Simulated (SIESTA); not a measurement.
Band structure of NaS (P1, 8 atoms in the cell).

```
NaS
1.0
    4.45155     0.00000     0.00000
   -2.22578     3.85515     0.00000
    0.00000     0.00000    10.17580
Na S
4 4
Direct
  0.04314   0.02440   0.01312
  0.94359   0.99935   0.49264
  0.34390   0.66443   0.24341
  0.64378   0.31031   0.75137
  0.35398   0.66370   0.64441
  0.65808   0.30732   0.34415
  0.69321   0.37730   0.15018
  0.32032   0.65319   0.86072
```

Computed with GGA PBEsol, numerical atomic orbitals TZP, PseudoDojo PBEsol standard norm-conserving potentials (rewritten from UPF to PSML) (SIESTA).

Settings: XC.functional = GGA; XC.authors = PBEsol; potentials = PseudoDojo PBEsol standard; PAO.BasisSize = TZP; PAO.EnergyShift = 0.005 Ry; MeshCutoff = 300 Ry; kgrid.MonkhorstPack = 4 4 2; OccupationFunction = FD; ElectronicTemperature = 0.01 eV; MaxSCFIterations = 150; SCF.Mixer.Method = Pulay; SCF.Mixer.Weight = 0.2; SCF.Mixer.History = 6; SCF.DM.Tolerance = 1.0E-04.

The starting cell comes from a database of computed structures (which also holds hypothetical and non-ambient phases and stackings), without a prior relaxation at this level. Its atoms were displaced at random from the sites of space group no. 194. Values carry the incompleteness of an atom-centred basis.

Task: Predict the gap along the standard path and the places of the band edges.

Result: The gap along the path is 1.20 eV, direct at Γ to within 0.01 eV.

Levels in eV from the top of the valence band on the path, bands 27 to 31:
```csv
point,27,28,29,30,31
Γ,-0.47,-0.42,-0.11,0.00,1.20
M,-1.73,-1.19,-0.84,-0.20,2.16
K,-1.62,-1.20,-1.10,-0.57,2.30
A,-0.34,-0.30,-0.23,-0.14,1.51
L,-1.40,-1.15,-0.53,-0.50,1.86
H,-1.18,-1.09,-1.01,-0.78,1.90
```

Higher empty bands are left out: an atom-centred basis made for the valence describes them poorly.
